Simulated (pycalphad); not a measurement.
## Effect of Ti content in Ta-Ti

Computed with pycalphad from the COST 507 light-alloy database (1999), at 1 atm. The data set is of 1999 and partly superseded. Phase fractions are per mole of atoms. Diffusion is slow at the low end, where real alloys seldom reach equilibrium.

Q: One of these alloys has its liquidus at 2616 K, its solidus at 2403 K, and holds bcc 0.71, hcp 0.29 at 725 K. Which?
A. Ta-10.85Ti (at.%)
B. Ta-43.4Ti (at.%)
C. Ta-65.1Ti (at.%)

A: B, Ta-43.4Ti (at.%). The others: Ta-10.85Ti (at.%), liquidus 3118, solidus 2947; Ta-65.1Ti (at.%), liquidus 2339, solidus 2202
